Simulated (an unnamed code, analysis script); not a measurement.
**Stoner picture of VAu4**

Aim: the energy of VAu4 as its total moment is fixed at a series of values, and its answer to a field.

Program: the unnamed code. Level of theory: PBE, PAW set soft_2. Results are calculated unless marked as measured.

Report form: the programs' logs are mostly left out.

## (1) The structure

Symmetry: I4/m, No. 87, tetragonal system. The conventional cell has a = 6.491 Å, b = 6.491 Å, c = 4.030 Å, α = 90.00°, β = 90.00°, γ = 90.00°. Nearest to V lie 12 Au at 2.86 to 2.90 Å. Nearest to Au lie 9 Au at 2.83 to 2.98 Å and 3 V at 2.86 to 2.90 Å. Farther neighbours are not listed.

The cell comes from the Materials Project, a database of computed structures, and the real compound, where it exists, may take another one.

## (2) Two spin channels first

The work starts on two spin channels, which tell the size of the moments.

input.yaml

```yaml
crystal:
  lattice:
    - [-3.2455251747, 3.2455251747, 2.01502802]
    - [3.2455251747, -3.2455251747, 2.01502802]
    - [3.2455251747, 3.2455251747, -2.01502802]
  atoms:
    - { symbol: V, position: [0.0, 0.0, 0.0], spin: 1.5 }
    - { symbol: Au, position: [0.60341642, 0.20474355, 0.80815997] }
    - { symbol: Au, position: [0.39658358, 0.79525645, 0.19184003] }
    - { symbol: Au, position: [0.20474355, 0.39658358, 0.60132713] }
    - { symbol: Au, position: [0.79525645, 0.60341642, 0.39867287] }
magnetization:
  spin_polarized: true
kpoints:
  mp_grid: { grid: [10, 10, 10] }
hamiltonian:
  xc: pbe
scf:
  occupations: { method: fermi_dirac, width: 0.05 }
  max_iter: 120
  convergence: { dr2_threshold: 1.0e-08 }
output:
  write_density: true
  write_potential: true
  elf: true
  volumetric_format: npy
```

On the command line:

```console
dft run input.yaml --threads 1 --pin off --max-ram 2560MiB --backend cpu --events-out ev --progress --plain --runs-dir out
```

It took 93 s on 1 thread of AMD EPYC 7R32 (Zen 2), shared host; peak memory 1.1 GiB.

Spin moment in the atom's sphere by atom:

| atom | spin moment in the atom's sphere (μB) |
| --- | --- |
| V1 | 1.85 |
| Au2 | 0.00 |
| Au3 | 0.00 |
| Au4 | 0.00 |
| Au5 | 0.00 |

Tables count atoms from 1; parts of the log count from 0.

The run ends ferromagnetic, with a net moment of 1.95 μB a cell. With one V atom carrying the moment, parallel order of its images is forced by the cell, not found.

Spin density in the ab plane of the conventional cell at fractional z = 0.000, with atoms of V and Au within 0.2 Å of it.

Ten even steps from '0' (0.0 e/Å³) to '9' (2.0 e/Å³), each cell a mean:
```
731000000000000025
310000000000000002
000000000000000000
000000000000000000
000000000000000000
000000000000000000
000000000000000000
000000000000000000
000000000000000000
000000000000000000
000000000000000000
000000000000000000
000000000000000000
000000000000000000
000000000000000000
100000000000000001
410000000000000013
951000000000000037
```
Columns run along a (6.5 Å), rows up along b (6.5 Å), edges of the conventional cell, whose origin can differ from the input's. Atoms in or near the plane, at fractional coordinates: V at (0.00, 0.00), Au at (0.20, 0.40), Au at (0.80, 0.60), Au at (0.40, 0.80), Au at (0.60, 0.20).

Valence density in the ab plane of the conventional cell at fractional z = 0.000, with atoms of V and Au within 0.2 Å of it. It is the smooth field of the valence electrons, not physical close to the nuclei.

Ten even steps from '0' (0 e/Å³) to '9' (14 e/Å³), each cell a mean:
```
730000000000000016
200000121000000001
000002564100000000
000002796100000000
000002564100001000
000000121000134310
000000000000269620
000000000000158620
000110000000024310
003552000000000000
014984000000000000
003763000000000000
001221000133100000
000000000378410000
000000000388410000
000000000244200000
410000000011000003
940000000000000027
```
Columns run along a (6.5 Å), rows up along b (6.5 Å), edges of the conventional cell, whose origin can differ from the input's. Atoms in or near the plane, at fractional coordinates: V at (0.00, 0.00), Au at (0.20, 0.40), Au at (0.80, 0.60), Au at (0.40, 0.80), Au at (0.60, 0.20).

ELF in the ab plane of the conventional cell at fractional z = 0.000, with atoms of V and Au within 0.2 Å of it. It is the smooth field of the valence electrons, not physical close to the nuclei.

Ten even steps from '0' (0.13) to '9' (0.74), each cell a mean:
```
983022232100000169
740134565310000026
100235787420001101
000236898521112321
000125787411244432
000013554212467642
000011232112589863
111221111112579852
124553210012467642
136776311011233321
147996421122111100
146886311244311000
135664212566531000
123332113688742100
012211013789743100
410000013577643003
961000001344322038
994000011111110179
```
Columns run along a (6.5 Å), rows up along b (6.5 Å), edges of the conventional cell, whose origin can differ from the input's. Atoms in or near the plane, at fractional coordinates: V at (0.00, 0.00), Au at (0.20, 0.40), Au at (0.80, 0.60), Au at (0.40, 0.80), Au at (0.60, 0.20).

## (3) Denser mesh

Levels at the Fermi energy are partly filled, so moments and energy differences can hang on the k-mesh, and the state is solved again on a denser one.

input.yaml, the sections that differ from step 2:

```yaml
crystal:
  lattice:
    - [-3.2455251747, 3.2455251747, 2.01502802]
    - [3.2455251747, -3.2455251747, 2.01502802]
    - [3.2455251747, 3.2455251747, -2.01502802]
  atoms:
    - { symbol: V, position: [0.0, 0.0, 0.0], spin: 1.85 }
    - { symbol: Au, position: [0.60341642, 0.20474355, 0.80815997] }
    - { symbol: Au, position: [0.39658358, 0.79525645, 0.19184003] }
    - { symbol: Au, position: [0.20474355, 0.39658358, 0.60132713] }
    - { symbol: Au, position: [0.79525645, 0.60341642, 0.39867287] }
kpoints:
  mp_grid: { grid: [11, 11, 11] }
basis:
  ecutwfc: 420.0
checkpoint:
  read: start
  write: ck
  compress: false
  write_wavefunctions: false
  write_every: 100000
# magnetization, hamiltonian, scf: as in step 2
# output: removed
```

On the command line:

```console
dft run input.yaml --threads 2 --pin off --max-ram 5120MiB --backend cpu --events-out ev --progress --plain --runs-dir out
```

The job ended after 27 s (2 threads; peak memory 1.2 GiB).

Spin moment in the atom's sphere by atom:

```csv
atom,spin moment in the atom's sphere (μB)
V1,1.85
Au2,0.00
Au3,0.00
Au4,0.00
Au5,0.00
```

The run ends ferromagnetic, with a net moment of 1.94 μB a cell, against 1.95 μB on the first mesh.

## (4) The non-magnetic reference

The state without spin is the zero of E(M).

input.yaml, the sections that differ from step 3:

```yaml
crystal:
  lattice:
    - [-3.2455251747, 3.2455251747, 2.01502802]
    - [3.2455251747, -3.2455251747, 2.01502802]
    - [3.2455251747, 3.2455251747, -2.01502802]
  atoms:
    - { symbol: V, position: [0.0, 0.0, 0.0] }
    - { symbol: Au, position: [0.60341642, 0.20474355, 0.80815997] }
    - { symbol: Au, position: [0.39658358, 0.79525645, 0.19184003] }
    - { symbol: Au, position: [0.20474355, 0.39658358, 0.60132713] }
    - { symbol: Au, position: [0.79525645, 0.60341642, 0.39867287] }
# kpoints, hamiltonian, scf, basis: as in step 3
# magnetization: removed
# checkpoint: removed
```

On the command line:

```console
dft run input.yaml --threads 1 --pin off --max-ram 2560MiB --backend cpu --events-out ev --progress --plain --runs-dir out
```

The job ended after 26 s (1 thread; peak memory 0.79 GiB).

The free collinear run lies 311 meV below it.

## (5) Without spin, levels printed

input.yaml, as its differences from that of step 4:

```diff
@@ -21 +21,3 @@
   ecutwfc: 420.0
+output:
+  eigenvalues: true
```

It took 26 s on 1 thread; peak memory 0.81 GiB.

## (6) Total moment fixed at 0.28 μB

Two Fermi levels, one a spin, hold the total moment exactly, which reaches states that a free run would leave.

input.yaml, the sections that differ from step 5:

```yaml
crystal:
  lattice:
    - [-3.2455251747, 3.2455251747, 2.01502802]
    - [3.2455251747, -3.2455251747, 2.01502802]
    - [3.2455251747, 3.2455251747, -2.01502802]
  atoms:
    - { symbol: V, position: [0.0, 0.0, 0.0], spin: 0.28 }
    - { symbol: Au, position: [0.60341642, 0.20474355, 0.80815997] }
    - { symbol: Au, position: [0.39658358, 0.79525645, 0.19184003] }
    - { symbol: Au, position: [0.20474355, 0.39658358, 0.60132713] }
    - { symbol: Au, position: [0.79525645, 0.60341642, 0.39867287] }
magnetization:
  spin_polarized: true
  initial_magnetization: 0.28
  spin_locking: { lock_magnetization: hard }
# kpoints, hamiltonian, scf, basis: as in step 5
# output: removed
```

Wall time 2 min (1 thread); peak memory 1.2 GiB.

The energy is -45.3 meV from the state without spin, and the largest site carries 0.359 μB.

## (7) Total moment fixed at 0.56 μB

input.yaml, as its differences from that of step 6:

```diff
@@ -6,3 +6,3 @@
   atoms:
-    - { symbol: V, position: [0.0, 0.0, 0.0], spin: 0.28 }
+    - { symbol: V, position: [0.0, 0.0, 0.0], spin: 0.56 }
     - { symbol: Au, position: [0.60341642, 0.20474355, 0.80815997] }
@@ -13,3 +13,3 @@
   spin_polarized: true
-  initial_magnetization: 0.28
+  initial_magnetization: 0.56
   spin_locking: { lock_magnetization: hard }
```

It took 1.9 min on 1 thread; peak memory 1.2 GiB.

The energy is -86.2 meV from the state without spin, and the largest site carries 0.661 μB.

## (8) Total moment fixed at 1.4 μB

input.yaml, as its differences from that of step 7:

```diff
@@ -6,3 +6,3 @@
   atoms:
-    - { symbol: V, position: [0.0, 0.0, 0.0], spin: 0.56 }
+    - { symbol: V, position: [0.0, 0.0, 0.0], spin: 1.4 }
     - { symbol: Au, position: [0.60341642, 0.20474355, 0.80815997] }
@@ -13,3 +13,3 @@
   spin_polarized: true
-  initial_magnetization: 0.56
+  initial_magnetization: 1.4
   spin_locking: { lock_magnetization: hard }
```

Elapsed: 97 s, on 1 thread; peak memory 1.3 GiB.

The energy is -263 meV from the state without spin, and the largest site carries 1.47 μB.

## (9) Total moment fixed at 2.519 μB

input.yaml, as its differences from that of step 8:

```diff
@@ -6,3 +6,3 @@
   atoms:
-    - { symbol: V, position: [0.0, 0.0, 0.0], spin: 1.4 }
+    - { symbol: V, position: [0.0, 0.0, 0.0], spin: 2.519 }
     - { symbol: Au, position: [0.60341642, 0.20474355, 0.80815997] }
@@ -13,3 +13,3 @@
   spin_polarized: true
-  initial_magnetization: 1.4
+  initial_magnetization: 2.519
   spin_locking: { lock_magnetization: hard }
```

The job ended after 91 s (1 thread; peak memory 1.2 GiB).

The energy is -258 meV from the state without spin, and the largest site carries 2.18 μB.

The other 5 runs of this kind were made alike; their results stand in the table below.

## (10) No field, tight threshold

A field gives a second route to the same curve. A thousand tesla shift each spin by 58 meV, and the threshold is tightened so that small induced moments are resolved.

input.yaml, as its differences from that of step 9:

```diff
@@ -6,3 +6,3 @@
   atoms:
-    - { symbol: V, position: [0.0, 0.0, 0.0], spin: 2.519 }
+    - { symbol: V, position: [0.0, 0.0, 0.0], spin: 1.85 }
     - { symbol: Au, position: [0.60341642, 0.20474355, 0.80815997] }
@@ -13,4 +13,2 @@
   spin_polarized: true
-  initial_magnetization: 2.519
-  spin_locking: { lock_magnetization: hard }
 kpoints:
@@ -22,3 +20,3 @@
   max_iter: 120
-  convergence: { dr2_threshold: 1.0e-08 }
+  convergence: { dr2_threshold: 1.0e-10 }
 basis:
```

Wall time 1.7 min (1 thread); peak memory 1.3 GiB.

The net moment is 1.94 μB a cell.

## (11) Field of 1500 T

input.yaml, as its differences from that of step 10:

```diff
@@ -13,2 +13,3 @@
   spin_polarized: true
+  magnetic_field: 1500.0
 kpoints:
```

The job ended after 1.9 min (1 thread; peak memory 1.2 GiB).

The net moment is 2.19 μB a cell.

2 more runs differ from these in the same keys alone and are tabled below.

## (12) E(M) and M(B)

Table of energy less the state without spin by total moment:

| total moment (μB/cell) | energy less the state without spin (meV/cell) |
| --- | --- |
| 0.00 | 0 |
| 0.28 | -45.3 |
| 0.56 | -86.2 |
| 0.84 | -141 |
| 1.12 | -205 |
| 1.40 | -263 |
| 1.68 | -299 |
| 1.96 | -311 |
| 2.24 | -295 |
| 2.52 | -258 |

The field that holds a moment is half the difference of the two Fermi levels over μB.

Field that holds the moment against total moment:

```
total moment (μB/cell)  field that holds the moment (T)
                 0.280                            -2011
                 0.560                            -3004
                 0.840                            -3739
                 1.120                            -3999
                 1.400                            -2969
                 1.680                            -1533
                 1.960                              151
                 2.239                             1706
                 2.519                             2931
```

Site moments:

```csv
total (μB),V no. 1 (μB),Au no. 2 (μB),Au no. 3 (μB),Au no. 4 (μB),Au no. 5 (μB)
0.28,0.3592,-0.0151,-0.0151,-0.0151,-0.0151
0.56,0.6613,-0.0204,-0.0204,-0.0204,-0.0204
0.84,0.9495,-0.0237,-0.0237,-0.0237,-0.0237
1.12,1.222,-0.0247,-0.0247,-0.0247,-0.0247
1.4,1.466,-0.0215,-0.0215,-0.0215,-0.0215
1.68,1.674,-0.0132,-0.0132,-0.0132,-0.0132
1.96,1.86,-0.0019,-0.0019,-0.0019,-0.0019
2.239,2.028,0.0113,0.0113,0.0113,0.0113
2.519,2.176,0.0273,0.0273,0.0273,0.0273
```

Total moment against field:

| field (T) | total moment (μB/cell) |
| --- | --- |
| 0 | 1.94 |
| 300 | 1.98 |
| 600 | 2.02 |
| 1500 | 2.19 |

The curve does not join the state without spin smoothly (the slope dE/dM at the first moment does not lead to it, since local moments or a jump lie between), so that state is only the zero of energy, and no Stoner or Landau analysis is made.

## (13) Results

```json
{
  "state of the free run": "ferromagnetic",
  "net moment of the free run": "1.94 μB",
  "energy of the free run from the state without spin": "-311 meV a cell",
  "lowest of the fixed moments tried": "M = 1.96 μB, -311 meV",
  "dM/dB between 0 and 300 T": "0.145 μB a cell per 1000 T"
}
```

At this level the system is magnetic: the free run keeps 1.85 μB on the largest site. No other order was typed. Among the fixed moments, E(M) falls 311 meV below the state without spin and is lowest near 1.96 μB on this grid. The field acts on spins alone. The 13 fixed-moment and field runs took 23 min of wall time, added up. Energies are free energies at a smearing of 0.05 eV, and with partly filled levels differences shift, at times strongly, as the smearing goes to zero.

[Logs and program files are shortened in this print: banners, set-up blocks, solver, clock and traceback lines can be left out without a mark of their own.]

[Logs are printed without paths, hosts, clocks, repeated set-up lines and the standing remarks that a program may print on its own settings, such as how far it seeks lower states.]

[Hosts, paths, dates, database ids (printed as entryN), source tags and the programs' standing remarks are cut or masked in the printed files.]
